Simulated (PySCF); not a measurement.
AlF, SMILES [F][Al] (connectivity only; charge and spin as stated), neutral, multiplicity 1.

Coordinates come from a PBE0-D3(BJ)/def2-TZVPD optimisation.

Two levels are set side by side: TDA-PBE/def2-TZVPD (PySCF) and EOM-CCSD/aug-cc-pVDZ (PySCF). Vertical, same geometry; the bases differ. Differences are taken from unrounded values.

```tsv
quantity	EOM-CCSD	TDA-PBE	TDA-PBE minus EOM-CCSD
lowest singlet excitation (eV)	5.50	5.58	0.08
lowest triplet excitation (TDA for PBE) (eV)	3.26	3.13	-0.13
```

Rough cost on one machine, each run with all the roots and properties that it gave: EOM-CCSD against TDA-PBE about 2 times.
